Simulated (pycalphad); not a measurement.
Effect of Al content in Ta-Al

CALPHAD calculation (pycalphad, COST 507 light-alloy database (1999)), 1 atm. No gas phase is included, though pure Al would boil below 2666 °C. The database dates from 1999; later assessments differ in places, in temperatures and in the compounds included. Phase fractions are per mole of atoms.

```tsv
alloy	liquidus (°C)	first solid	solidus (°C)	phases at 977 °C
Ta-17.7Al (at.%)	2666	bcc	1997	SIGMA 0.63, bcc 0.37
Ta-26.55Al (at.%)	2400	bcc	1997	SIGMA 0.99, bcc 0.01
Ta-35.4Al (at.%)	2010	bcc	1689	SIGMA 1.00
Ta-70.8Al (at.%)	1620	AL3M_D022	1553	AL3M_D022 0.72, AL3TA2_L 0.28
```

Database names, with the compositions (at.%) that they take in these runs: SIGMA: Ta 65-73 Al 27-35; AL3M_D022: Al 75 Ta 25; AL3TA2_L: Al 60 Ta 40.
